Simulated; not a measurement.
Planning a run of the program on GaN (P6_3mc). The input:

```yaml
crystal:
  lattice:
    - [3.19, 0.0, 0.0]
    - [-1.595, 2.7626210381, 0.0]
    - [0.0, 0.0, 5.189]
  atoms:
    - { symbol: Ga, position: [0.6666666667, 0.3333333333, 0.0] }
    - { symbol: Ga, position: [0.3333333333, 0.6666666667, 0.5] }
    - { symbol: "N", position: [0.6666666667, 0.3333333333, 0.375] }
    - { symbol: "N", position: [0.3333333333, 0.6666666667, 0.875] }
kpoints:
  mp_grid: { grid: [6, 6, 4] }
hamiltonian:
  xc: lda
  pseudopotentials: { kind: paw, paw: { folder: "./paw" } }
scf:
  occupations: { method: fixed }
gw:
  n_empty_bands: 136
  ecut_chi: 120
  qp_bands: [v2, c2]
  qp_kpoints: band_edges
  screening: { model: contour_deformation }
```

The database entry behind the starting cell has ideal inner coordinates that were not refined, so it need not match the best structure at ambient conditions.

```sh
dft run input.yaml --threads 3 --pin off --max-ram 92160MiB --backend cuda --events-out ev --progress --plain --runs-dir out --devices 1 --max-vram 13GiB
```

Q: How long will it take on 1 × NVIDIA H100 80GB HBM3 (shared by 6 runs) with 3 threads of AMD EPYC 7R13 (Zen 3), shared host, and how much memory?

It took 26 s; on shared hardware allow 13 s to 52 s. Peak host memory was 1.2 GiB. The sizes that set the cost: 917 plane waves a state, 21 irreducible k points, 154 bands summed, 135 plane waves in the screening and 9 SCF cycles.

The screening grows as filled bands × empty bands × pairs of k points, times the square of the screening basis for the matrix.

[Paths, hosts, dates, memory and timing lines, banners, echoed tables and standing remarks are left out of the program output.]

[Logs are printed without paths, hosts, clocks, repeated set-up lines and the standing remarks that a program may print on its own settings, such as how far it seeks lower states.]

[Runs of the session that timed out or met a known fault of the program may be left out.]

[Cells called generated may have been cut or substituted from an entry of the Crystallography Open Database or the Materials Project.]

[Hosts, paths, dates, database ids (printed as entryN), source tags and the programs' standing remarks are cut or masked in the printed files.]
